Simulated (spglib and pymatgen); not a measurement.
# TmGeRu in Pnma

Space group Pnma (No. 62); a = 6.936 Å, b = 4.360 Å, c = 7.162 Å, α = 90.00°, β = 90.00°, γ = 90.00°

```csv
atom,site,symmetry,x,y,z
Tm,4c,.m.,0.0131,0.7500,0.1926
Ge,4c,.m.,0.2955,0.2500,0.1074
Ru,4c,.m.,0.1551,0.2500,0.4378
```

All Ru atoms are moved by 0.15 Å along [100], the rest is kept.

Task: Give the symmetry of the changed crystal and its independent sites.

Result: Orthorhombic, point group mm2 (order 4, from 8), Pearson symbol oP12. (No energy is implied.) Sites in one of the equivalent settings:

Space group Pmc2₁ (No. 26); a = 4.360 Å, b = 7.162 Å, c = 6.936 Å, α = 90.00°, β = 90.00°, γ = 90.00°

```csv
atom,site,symmetry,x,y,z
Tm,2b,m..,0.5000,0.5574,0.0131
Tm,2a,m..,0.0000,0.0574,0.4869
Ge,2b,m..,0.5000,0.1426,0.2045
Ge,2a,m..,0.0000,0.6426,0.2955
Ru,2a,m..,0.0000,0.3122,0.1335
Ru,2b,m..,0.5000,0.1878,0.8232
```

Structure: Materials Project mp-20888, relaxed with DFT. By spglib and pymatgen, symprec 0.01 Å.
